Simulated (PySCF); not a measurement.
Gas-phase reaction: 3 SiH2ClNH2 + 2 N → H3SiSiCl3 + 5 NH + SiH4

Computed with PySCF (xtb for GFN2) and rigid-rotor harmonic-oscillator thermochemistry at 1 bar. † marks an energy on the PBE0/def2-TZVP geometry and frequencies; other levels use their own. MP2 and CCSD(T) freeze the core. 6-31G* has spherical d functions here. Open shells (unrestricted): N (multiplicity 4), NH (multiplicity 3); the rest are closed-shell singlets. GFN2 has no spin-polarisation term. B3LYP is the form with VWN-RPA correlation. SiH2ClNH2, H3SiSiCl3: computed as isolated molecules; such fragments, hydroxides, amides, oligomers or adducts are transient or little studied in the gas. MP2 isn't extrapolated to the basis-set limit; its ΔH°(298 K) is 1150.0 kJ in def2-SVP and 1221.9 kJ in def2-TZVPP. CCSD(T) isn't extrapolated to the basis-set limit. The harmonic model lacks anharmonicity and excited electronic states, which grow with temperature; levels with a mode under 35 cm⁻¹ are left out. Internal rotation in SiH2ClNH2, H3SiSiCl3 is treated as a harmonic vibration of one conformer, which makes the entropy rough.

ΔH° and ΔS° at 298 K: B3LYP/6-31G* 1034 kJ, 300 J/K; CCSD(T)/def2-SVP† 1055 kJ, 298 J/K; GFN2-xTB 1478 kJ, 295 J/K; MP2/def2-SVP† 1150 kJ, 298 J/K; PBE/def2-SVP 1088 kJ, 301 J/K.

**Question.** With the heat capacities included, give log10 K (1 bar) at 800, 1000, 1200, 1600, 1800 K from B3LYP/6-31G*, CCSD(T)/def2-SVP†, GFN2-xTB, MP2/def2-SVP†, PBE/def2-SVP.

**Answer.** 
| T (K) | B3LYP/6-31G* | CCSD(T)/def2-SVP† | GFN2-xTB | MP2/def2-SVP† | PBE/def2-SVP |
|---|---|---|---|---|---|
| 800 | -51.5 | -53.0 | -80.8 | -59.2 | -55.0 |
| 1000 | -38.0 | -39.2 | -61.5 | -44.1 | -40.8 |
| 1200 | -29.0 | -30.0 | -48.7 | -34.1 | -31.3 |
| 1600 | -17.8 | -18.6 | -32.7 | -21.7 | -19.6 |
| 1800 | -14.1 | -14.8 | -27.4 | -17.6 | -15.7 |
